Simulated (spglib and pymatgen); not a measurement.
```cif
data_Al4Ge12Y8
_chemical_formula_sum 'Y8 Al4 Ge12'
_space_group_name_H-M_alt 'Pnma'
_space_group_IT_number 62
_space_group_name_Hall '-P 2ac 2n'
_cell_length_a 6.84005
_cell_length_b 4.21587
_cell_length_c 17.75492
_cell_angle_alpha 90.000
_cell_angle_beta 90.000
_cell_angle_gamma 90.000
loop_
_atom_site_label
_atom_site_type_symbol
_atom_site_symmetry_multiplicity
_atom_site_Wyckoff_symbol
_atom_site_fract_x
_atom_site_fract_y
_atom_site_fract_z
_atom_site_occupancy
Y1 Y 4 c 0.16734 0.25000 0.29605 1
Y2 Y 4 c 0.16903 0.25000 0.08538 1
Al1 Al 4 c 0.05004 0.75000 0.43577 1
Ge1 Ge 4 c 0.03657 0.25000 0.82702 1
Ge2 Ge 4 c 0.14487 0.25000 0.68805 1
Ge3 Ge 4 c 0.24995 0.25000 0.46567 1
```

Q: How many optical modes are there at Γ, of which symmetry, and which show in IR and Raman spectra?

A: Point group mmm, 24 atoms in the primitive cell, 72 modes. Γ = 12Ag + 6B1g + 12B2g + 6B3g + 6Au + 12B1u + 6B2u + 12B3u. Acoustic: B1u + B2u + B3u. IR active: 11B1u + 5B2u + 11B3u. Raman active: 12Ag + 6B1g + 12B2g + 6B3g. Silent: 6Au. (Labels as in phonopy's character tables, standard setting.)

Q: Which tensor components does the point group allow?

A: 
```
Property                                                                                Value
------------------------  -------------------------------------------------------------------
Point group                                                                               mmm
Centre of inversion                                                                       yes
Chiral (Sohncke) group                                                                     no
Spontaneous polarisation                                                            forbidden
Dielectric tensor                                       3 independent; non-zero ε11, ε22, ε33
Piezoelectric tensor                                                                 all zero
Elastic tensor            9 independent; non-zero C11, C12, C13, C22, C23, C33, C44, C55, C66
```

(Cartesian frame: a along x, b in the xy plane; Voigt indices.)

Coordinates from mp-28997 of the Materials Project (computed, not measured). Worked out with spglib and pymatgen to 0.01 Å.
